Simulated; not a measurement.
Diatomics of Na, each in the spin that came lowest. Constants are fits to seven points; singlets stay restricted, spin–orbit terms are absent, and elements to Kr are non-relativistic.

The comparison level is CCSD(T)/def2-QZVPP. Frozen inner cores.

Computed with the unnamed code. Each number belongs to the level named with it.

**Question.** Order NaCl (2S+1 = 1), NaC (2S+1 = 4), NaF (2S+1 = 1), NaLi (2S+1 = 1), NaSi (2S+1 = 4) by the bond length r_e at the comparison level, lowest first.

**Answer.** NaF (2S+1 = 1) (1.930 Å), NaC (2S+1 = 4) (2.229 Å), NaCl (2S+1 = 1) (2.364 Å), NaSi (2S+1 = 4) (2.691 Å), NaLi (2S+1 = 1) (2.889 Å)

Coupled-cluster runs raised doubts (unstable or contaminated determinant, T1, other roots) for NaLi (2S+1 = 1).
